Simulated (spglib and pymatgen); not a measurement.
Ba₃NdIr₂O₉ structure problem

The cell below is in an arbitrary setting: basis, origin, orientation and order of atoms are not standard.

```
Ba3NdIr2O9
1.0
  -12.74394    11.42996    -6.40333
  -14.33818     3.17537     7.02133
   14.39990    -7.14656     2.55636
Ba Ir Nd O
6 4 2 18
Direct
  0.19597   0.71242   0.39831
  0.97057   0.16902   0.82851
  0.33327   0.19402   0.86671
  0.83327   0.68742   0.36011
  0.47057   0.00022   0.65971
  0.69597   0.88122   0.56711
  0.27757   0.45442   0.15511
  0.88897   0.42702   0.07171
  0.38897   0.59382   0.23851
  0.77757   0.28762   0.98831
  0.08327   0.94072   0.61341
  0.58327   0.44072   0.11341
  0.90857   0.97182   0.04871
  0.20567   0.39222   0.58751
  0.25797   0.90962   0.17811
  0.83327   0.19902   0.87171
  0.73217   0.38562   0.11451
  0.75797   0.22542   0.49391
  0.43437   0.49582   0.11231
  0.96087   0.48922   0.63931
  0.81417   0.69232   0.83661
  0.31417   0.67932   0.82361
  0.40857   0.65602   0.73291
  0.46087   0.17002   0.32011
  0.70567   0.71142   0.90671
  0.85237   0.20212   0.40321
  0.33327   0.68242   0.35511
  0.35237   0.18912   0.39021
  0.23217   0.23742   0.96631
  0.93437   0.64402   0.26051
```

### Question
Find the space group, the conventional cell and the occupied Wyckoff positions.

### Answer
Monoclinic, point group 2/m, Pearson symbol mS60; the primitive cell holds 30 atoms. Sites, in one of the equivalent choices of origin:

Space group C2/c (No. 15); a = 6.004 Å, b = 10.369 Å, c = 15.052 Å, α = γ = 90.00°, β = 91.60°

```csv
atom,site,symmetry,x,y,z
Ba,4e,2,0.0000,0.0033,0.7500
Ba,8f,1,0.0066,0.3344,0.0995
Nd,4a,-1,0.0000,0.0000,0.0000
Ir,8f,1,0.0140,0.6666,0.1663
O,8f,1,0.0281,0.1759,0.5927
O,8f,1,0.2387,0.0904,0.4002
O,4e,2,0.0000,0.5083,0.2500
O,8f,1,0.2979,0.0921,0.0789
O,8f,1,0.2642,0.2435,0.2407
```

The structure is the DFT-relaxed one (GGA, GGA+U or r2SCAN) of Materials Project entry mp-1214535. Analysis: spglib and pymatgen, 0.01 Å.
